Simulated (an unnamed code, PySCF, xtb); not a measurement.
Isomers of C3H4N2: 1 is c1c[nH]cn1, 2 is c1cn[nH]c1; one conformer of each (the lowest of an xTB search), B3LYP-D3(BJ)/def2-TZVP minima.
Isomer 1 (charge 0, multiplicity 1, Z-matrix in Å and degrees):
```
N
H 1 1.0051
C 1 1.3628 2 126.48
N 3 1.3104 1 111.39 2 -180.00
C 4 1.3752 3 105.67 1 0.00
C 5 1.3678 4 110.44 3 0.00
H 6 1.0754 5 132.56 4 180.00
H 5 1.0771 6 128.01 7 0.00
H 3 1.0780 4 126.10 5 180.00
```
Isomer 2 (charge 0, multiplicity 1):
```
atom    x (Å)    y (Å)    z (Å)
----  -------  -------  -------
C     -0.8179   0.5954  -0.0790
C     -0.9202  -0.8103  -0.0286
N      0.2712  -1.3865   0.0746
N      1.1382  -0.3595   0.0908
C      0.5332   0.8483   0.0011
H     -1.6108   1.3177  -0.1615
H     -1.8077  -1.4213  -0.0630
H      2.1215  -0.5519   0.1644
H      1.0925   1.7682   0.0011
```

No zero-point or thermal terms.

Frozen-core correlation. Rows in 3-21G, 6-311+G** carry no dispersion term and start afresh at each structure.

Codes used: unnamed code (Gaussian basis) for Hartree–Fock, density functionals and correlated methods; PySCF for 3-21G rows, 6-311+G** rows, the dispersion terms; xtb for the GFN methods. Each number belongs to the level named beside it.

| level | electronic energy of isomer 2 less that of isomer 1 (eV) |
|---|---|
| GFN1-xTB | 0.393 |
| PBE/def2-TZVPP | 0.402 |
| BLYP-D4/def2-TZVPP | 0.427 |
| r2SCAN/def2-TZVPP | 0.429 |
| B97M-V/def2-TZVPP | 0.425 |
| B3LYP/3-21G | [?] |
| B3LYP/6-311+G** | [?] |
| PBE0-D3(BJ)/def2-TZVPP | 0.438 |
| CCSD(T)/cc-pVDZ | 0.446 |

### Question
What belongs in the gaps?

### Answer

- B3LYP/3-21G, electronic energy of isomer 2 less that of isomer 1 (eV): 0.524
- B3LYP/6-311+G**, electronic energy of isomer 2 less that of isomer 1 (eV): 0.459

The unnamed code is a program for electronic structure.
